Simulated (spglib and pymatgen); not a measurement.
**PrAlH₆ in R-3m**

```cif
data_H18Al3Pr3
_chemical_formula_sum 'Pr3 Al3 H18'
_space_group_name_H-M_alt 'R-3m :H'
_space_group_IT_number 166
_space_group_name_Hall '-R 3 2"'
_cell_length_a 6.46586
_cell_length_b 6.46586
_cell_length_c 6.22914
_cell_angle_alpha 90.000
_cell_angle_beta 90.000
_cell_angle_gamma 120.000
loop_
_atom_site_label
_atom_site_type_symbol
_atom_site_symmetry_multiplicity
_atom_site_Wyckoff_symbol
_atom_site_fract_x
_atom_site_fract_y
_atom_site_fract_z
_atom_site_occupancy
Pr1 Pr 3 b 0.00000 0.00000 0.50000 1
Al1 Al 3 a 0.00000 0.00000 0.00000 1
H1 H 18 h 0.11837 0.23674 0.17520 1
```

Question: Decompose the zone-centre vibrations into irreducible representations and say which are IR or Raman active.

Answer: Point group -3m, 8 atoms in the primitive cell, 24 modes. Γ = 2A1g + A2g + 3Eg + A1u + 4A2u + 5Eu. Acoustic: A2u + Eu. IR active: 3A2u + 4Eu. Raman active: 2A1g + 3Eg. Silent: A2g + A1u. (Labels as in phonopy's character tables, standard setting.)

The structure is the DFT-relaxed one (GGA, GGA+U or r2SCAN) of Materials Project entry mp-1079627. Worked out with spglib and pymatgen to 0.01 Å.
